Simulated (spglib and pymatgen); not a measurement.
```cif
data_Cl24Pt4Tl8
_chemical_formula_sum 'Tl8 Pt4 Cl24'
_space_group_name_H-M_alt 'Fm-3m'
_space_group_IT_number 225
_space_group_name_Hall '-F 4 2 3'
_cell_length_a 9.82740
_cell_length_b 9.82740
_cell_length_c 9.82740
_cell_angle_alpha 90.000
_cell_angle_beta 90.000
_cell_angle_gamma 90.000
loop_
_atom_site_label
_atom_site_type_symbol
_atom_site_symmetry_multiplicity
_atom_site_Wyckoff_symbol
_atom_site_fract_x
_atom_site_fract_y
_atom_site_fract_z
_atom_site_occupancy
Tl1 Tl 8 c 0.25000 0.25000 0.25000 1
Pt1 Pt 4 a 0.00000 0.00000 0.00000 1
Cl1 Cl 24 e 0.00000 0.00000 0.23716 1
```

**Question.** What layers does a cut along (110) meet, and what is the surface unit cell?

**Answer.** Surface mesh 6.949 Å × 9.827 Å, angle 90.0°, area 68.29 Å². The stacking repeats (up to a lateral shift) every 3.475 Å. Layers (atoms within 0.1 Å grouped), per mesh:

| layer | height (Å) | atoms | formal charge | gap to next (Å) |
|---|---|---|---|---|
| 1 | 0.00 | Cl2 | -2 | 0.18 |
| 2 | 0.18 | Cl2 | -2 | 1.65 |
| 3 | 1.83 | Cl2 Pt Tl2 | +4 | 1.65 |

With formal charges Tl +1, Pt +4, Cl -1: the layers are charged, but a repeat unit that starts at layer 2 has no dipole, Tasker type II (non-polar for that cut).

The structure is the DFT-relaxed one (GGA, GGA+U or r2SCAN) of Materials Project entry mp-27834. (spglib and pymatgen; tolerance 0.01 Å.)
